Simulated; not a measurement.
Potential energy curve for SMILES C=CCl, singlet. The C2–Cl6 bond (C2 also carries C, H; Cl6 carries nothing else) is stretched with both fragments frozen at the PBE0/def2-TZVP optimised geometry.

Level of theory: the program with FIC MRCISD+Q on CASSCF(2,2)/cc-pVTZ, frozen core.

Relative to R = 1.72 Å, what are the energies at R = 1.53, 1.86, 2.55, 4.21 Å?

0.764 eV at 1.53 Å, 0.138 eV at 1.86 Å, 2.470 eV at 2.55 Å, 4.052 eV at 4.21 Å.
